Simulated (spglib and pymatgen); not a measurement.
Total pair distribution g(r) of the ideal crystal, all pairs weighted alike, broadened by a Gaussian of σ = 0.08 Å:

```tsv
r (Å)	g(r)
2.2	0.00
2.3	0.01
2.4	0.25
2.5	2.84
2.6	7.72
2.7	4.91
2.8	0.76
2.9	0.03
3.0	0.00
3.1	0.00
3.2	0.00
3.3	0.00
3.4	0.01
3.5	0.26
3.6	1.90
3.7	3.57
3.8	2.57
3.9	1.29
4.0	0.34
4.1	0.39
4.2	0.39
4.3	0.13
4.4	0.46
4.5	1.53
4.6	1.22
4.7	0.54
4.8	0.96
4.9	1.19
5.0	1.10
5.1	0.76
5.2	0.87
5.3	0.91
5.4	0.70
5.5	0.44
5.6	0.22
5.7	0.51
5.8	0.96
5.9	0.87
6.0	0.86
```

Task: Pick the candidate that matches the pair distribution.
A) Te2Mo, P-6m2 (No. 187), a = b = 3.5624 Å, c = 31.5633 Å, α = β = 90.00°, γ = 120.00°
B) MoSe2, P-3m1 (No. 164), a = b = 3.3211 Å, c = 36.0445 Å, α = β = 90.00°, γ = 120.00°
C) MoBr2, Cmce (No. 64), a = 15.3763 Å, b = 11.9532 Å, c = 11.9636 Å, α = β = γ = 90.00°
D) MoS2, P-3m1 (No. 164), a = b = 3.1845 Å, c = 21.6705 Å, α = β = 90.00°, γ = 120.00°

Result: C, MoBr2, Cmce (No. 64), a = 15.3763 Å, b = 11.9532 Å, c = 11.9636 Å, α = β = γ = 90.00°

Other candidates: MoSe2, DFT-relaxed, Materials Project mp-1027692; MoS2, DFT-relaxed, Materials Project mp-1023939; Te2Mo, DFT-relaxed, Materials Project mp-1025576.

Structure: Materials Project mp-29555, relaxed with DFT. Worked out with spglib and pymatgen to 0.01 Å.
